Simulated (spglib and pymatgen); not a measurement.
The cell below is in an arbitrary setting: basis, origin, orientation and order of atoms are not standard.

```
CELL_PARAMETERS angstrom
      5.22705     1.33112     1.14125
      0.17263    -5.08002     5.84811
     -1.89853    -0.08132    -5.12717
ATOMIC_POSITIONS crystal
  F  0.35024 0.53676 0.81788
  F  0.77328 0.12483 0.84437
  F  0.92720 0.60003 0.94273
  F  0.35024 0.18810 0.96922
  F  0.92720 0.70179 0.54449
  F  0.77328 0.02307 0.24261
  Mn 0.85024 0.36243 0.39355
  Mn 0.85024 0.86243 0.39355
```

Q: What is the symmetry of this crystal? Give space group, standard cell and sites.

A: Monoclinic, point group 2/m, Pearson symbol mS16; the primitive cell holds 8 atoms. Sites, in one of the equivalent choices of origin:

Space group C2/c (No. 15); a = 9.1639 Å, b = 5.4898 Å, c = 5.4680 Å, α = γ = 90.00°, β = 124.02°

```csv
atom,site,symmetry,x,y,z
Mn,4c,-1,0.2500,0.2500,0.0000
F,4e,2,0.0000,0.6743,0.2500
F,8f,1,0.2115,0.0509,0.2346
```

Structure: Materials Project mp-556560, relaxed with DFT. (spglib and pymatgen; tolerance 0.01 Å.)
